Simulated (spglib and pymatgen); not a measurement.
An unreduced description of a crystal follows.

```
CELL_PARAMETERS angstrom
      5.61036    -2.86836     0.00000
      2.74348     2.86836     6.85924
      2.74348    -2.86836     6.85924
ATOMIC_POSITIONS crystal
  Cr 0.05715 0.71258 0.36203
  Cr 0.87255 0.93598 0.77003
  H  0.48605 0.56728 0.78783
  H  0.62285 0.05208 0.13583
  H  0.30685 0.59648 0.99623
  H  0.44365 0.08128 0.34423
  In 0.96485 0.32428 0.06603
  Na 0.46485 0.32428 0.56603
  O  0.78705 0.60218 0.01133
  O  0.61865 0.11798 0.20593
  O  0.74755 0.58198 0.54103
  O  0.14265 0.04638 0.12073
  O  0.31105 0.53058 0.92613
  O  0.18215 0.06658 0.59103
  O  0.78705 0.09178 0.52173
  O  0.14265 0.55678 0.61033
  O  0.71605 0.97538 0.96593
  O  0.21365 0.67318 0.16613
```

### Question
Determine the space group and list the independent atoms.

### Answer
Monoclinic, point group 2/m, Pearson symbol mS36; the primitive cell holds 18 atoms. Sites, in one of the equivalent choices of origin:

Space group C2/m (No. 12); a = 11.221 Å, b = 5.737 Å, c = 7.434 Å, α = γ = 90.00°, β = 112.68°

```json
[
 {"atom": "Na", "site": "2c", "symmetry": "2/m", "x": "0.5000", "y": "0.5000", "z": "0.5000"},
 {"atom": "Cr", "site": "4i", "symmetry": "m", "x": "0.1117", "y": "0.5000", "z": "0.3157"},
 {"atom": "In", "site": "2a", "symmetry": "2/m", "x": "0.0000", "y": "0.0000", "z": "0.0000"},
 {"atom": "H", "site": "4i", "symmetry": "m", "x": "0.2722", "y": "0.0000", "z": "0.2024"},
 {"atom": "H", "site": "4i", "symmetry": "m", "x": "0.2570", "y": "0.5000", "z": "0.0352"},
 {"atom": "O", "site": "4i", "symmetry": "m", "x": "0.2063", "y": "0.0000", "z": "0.0664"},
 {"atom": "O", "site": "4i", "symmetry": "m", "x": "0.2577", "y": "0.0000", "z": "0.7327"},
 {"atom": "O", "site": "4i", "symmetry": "m", "x": "0.3489", "y": "0.0000", "z": "0.4490"},
 {"atom": "O", "site": "8j", "symmetry": "1", "x": "0.0227", "y": "0.2552", "z": "0.2232"}
]
```

The structure is the DFT-relaxed one (GGA, GGA+U or r2SCAN) of Materials Project entry mp-1105721. Analysis: spglib and pymatgen, 0.01 Å.
